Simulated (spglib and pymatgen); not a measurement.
An unreduced description of a crystal follows.

```
CELL_PARAMETERS angstrom
      5.82387    -9.08905     3.96059
     -4.46038     2.51511     3.17115
     -5.65937    -1.93732    -0.70380
ATOMIC_POSITIONS crystal
  Dy 0.36848 0.12434 0.04637
  Dy 0.74028 0.49614 0.04637
  Dy 0.86848 0.95768 0.37970
  Dy 0.24028 0.32948 0.37970
  Mg 0.55438 0.80603 0.05479
  Mg 0.55438 0.80603 0.54216
  Mg 0.05438 0.64778 0.37129
  Mg 0.55438 0.31866 0.54216
  Mg 0.80438 0.22691 0.71304
  Mg 0.05438 0.64778 0.88391
  Mg 0.05438 0.13516 0.88391
  Mg 0.30438 0.72691 0.71304
```

Question: What is the symmetry of this crystal? Give space group, standard cell and sites.

Answer: Hexagonal, point group 6/mmm, Pearson symbol hP12; the primitive cell holds 12 atoms. Sites, in one of the equivalent choices of origin:

Space group P6₃/mmc (No. 194); a = 6.0230 Å, b = 6.0230 Å, c = 9.7948 Å, α = 90.00°, β = 90.00°, γ = 120.00°

| atom | site | symmetry | x | y | z |
|---|---|---|---|---|---|
| Dy | 4f | 3m. | 0.3333 | 0.6667 | 0.0641 |
| Mg | 6h | mm2 | 0.3417 | 0.1709 | 0.2500 |
| Mg | 2a | -3m. | 0.0000 | 0.0000 | 0.0000 |

Coordinates from mp-30602 of the Materials Project (computed, not measured). Analysis: spglib and pymatgen, 0.01 Å.
